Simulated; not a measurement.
Potential energy curve for SiH, doublet.

- NEVPT2 = unnamed code with SC NEVPT2 on CASSCF(5,5)/aug-cc-pVTZ, frozen core
- UKS-PBE0 = unrestricted PBE0/aug-cc-pVTZ
- NEVPT4(SD) = FIC NEVPT4(SD) on CASSCF(5,5)/aug-cc-pVTZ, frozen core
- UCCSD(T) = unnamed code with CCSD(T) on UHF/aug-cc-pVTZ, frozen core
- UKS-PBE = unrestricted PBE/aug-cc-pVTZ
- MRCISD+Q = FIC MRCISD+Q on CASSCF(5,5)/aug-cc-pVTZ, frozen core
- UKS-B3LYP = unrestricted B3LYP/aug-cc-pVTZ
- UCCSDT(Q) = CCSDT(Q) on UHF/aug-cc-pVTZ, frozen core
- FCI = full CI/aug-cc-pVTZ, frozen core

Cost and accuracy over the 22 points of the scan, with FCI as yardstick. Costs are rough ratios of core time on shared cores, each with its mean field (Kohn-Sham runs search longer for lower solutions than correlated ones do); the miss is the largest error against full CI of the curve after the mean shift, in kJ/mol.

**Question.** Which of them comes closest to FCI within 7 times the cost of the cheapest?

**Answer.** MRCISD+Q, 0.6 kJ/mol off at most.

```csv
level,relative cost,largest error
NEVPT2,1,11.1
UKS-PBE0,1,12.1
NEVPT4(SD),1,3.4
UCCSD(T),2,7.9
UKS-PBE,2,9.2
MRCISD+Q,2,0.6
UKS-B3LYP,2,7.7
UCCSDT(Q),30,0.3
```

Costs within a factor of two of each other count as equal.

The unrestricted determinant behind UKS-PBE0 is spin-contaminated at 2.53 to 4.84 Å (<S²> up to 1.8, against 0.75 for a pure doublet). The unrestricted determinant behind UCCSD(T), UCCSDT(Q) is spin-contaminated at 1.01 to 1.36, 2.26 to 4.84 Å (<S²> up to 1.8, against 0.75 for a pure doublet). The unrestricted determinant behind UKS-PBE is spin-contaminated at 2.82 to 4.84 Å (<S²> up to 1.8, against 0.75 for a pure doublet). The unrestricted determinant behind UKS-B3LYP is spin-contaminated at 2.53 to 4.84 Å (<S²> up to 1.7, against 0.75 for a pure doublet).
